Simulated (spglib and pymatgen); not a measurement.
```cif
data_Ca18Co6O36Sc6
_chemical_formula_sum 'Ca18 Sc6 Co6 O36'
_space_group_name_H-M_alt 'R-3c :H'
_space_group_IT_number 167
_space_group_name_Hall '-R 3 2"c'
_cell_length_a 9.23843
_cell_length_b 9.23843
_cell_length_c 10.59150
_cell_angle_alpha 90.000
_cell_angle_beta 90.000
_cell_angle_gamma 120.000
loop_
_atom_site_label
_atom_site_type_symbol
_atom_site_symmetry_multiplicity
_atom_site_Wyckoff_symbol
_atom_site_fract_x
_atom_site_fract_y
_atom_site_fract_z
_atom_site_occupancy
Ca1 Ca 18 e 0.36837 0.36837 0.25000 1
Sc1 Sc 6 a 0.00000 0.00000 0.25000 1
Co1 Co 6 b 0.00000 0.00000 0.00000 1
O1 O 36 f 0.17830 0.15454 0.11215 1
```

### Question
Describe the stacking of atomic layers parallel to (110) and the surface mesh of an ideal cut.

### Answer
Surface mesh 6.396 Å × 8.849 Å, angle 93.6°, area 56.49 Å². The stacking repeats (up to a lateral shift) every 4.619 Å. Layers (atoms within 0.1 Å grouped), per mesh:

```csv
layer,height (Å),atoms,formal charge,gap to next (Å)
1,0.00,Ca2,+4,0.16
2,0.16,O2,-4,0.32
3,0.49,Ca,+2,0.28
4,0.77,O2,-4,0.33
5,1.10,O2,-4,0.60
6,1.70,Co2 Sc2,+12,0.60
7,2.31,O2,-4,0.33
8,2.64,O2,-4,0.28
9,2.92,Ca,+2,0.32
10,3.24,O2,-4,0.16
11,3.40,Ca2,+4,1.22
```

With formal charges Ca +2, Sc +3, Co +3, O -2: the layers are charged, but a repeat unit that starts at layer 10 has no dipole, Tasker type II (non-polar for that cut).

The structure is the DFT-relaxed one (GGA, GGA+U or r2SCAN) of Materials Project entry mp-561991. Worked out with spglib and pymatgen to 0.01 Å.
